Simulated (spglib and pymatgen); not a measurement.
Space group C2/m (No. 12); a = 10.1428 Å, b = 5.8953 Å, c = 5.9406 Å, α = γ = 90.00°, β = 125.21°

```
atom  site  symmetry       x       y       z
----  ----  --------  ------  ------  ------
Tm      2a       2/m  0.0000  0.0000  0.0000
Sb      2d       2/m  0.0000  0.5000  0.5000
Pb      4i         m  0.2468  0.0000  0.7324
O       4i         m  0.2632  0.0000  0.1922
O       8j         1  0.0416  0.2592  0.3062
```

Task: Treat the ions as point charges Tm +3, Sb +5, Pb +2, O -2: what are the Madelung potentials and the lattice sum per formula unit?

Result: Ewald energy -351.92 eV per TmSb(PbO3)2 (-33955 kJ/mol). Potentials: Tm (2a) -33.04 V, Sb (2d) -51.07 V, Pb (4i) -19.30 V, O (4i) 22.57 V, O (8j) 22.74 V (zero of potential: the cell average). This is the point-charge term alone, without repulsion, polarisation or covalency.

The structure is the DFT-relaxed one (GGA, GGA+U or r2SCAN) of Materials Project entry mp-1079670. (spglib and pymatgen; tolerance 0.01 Å.)
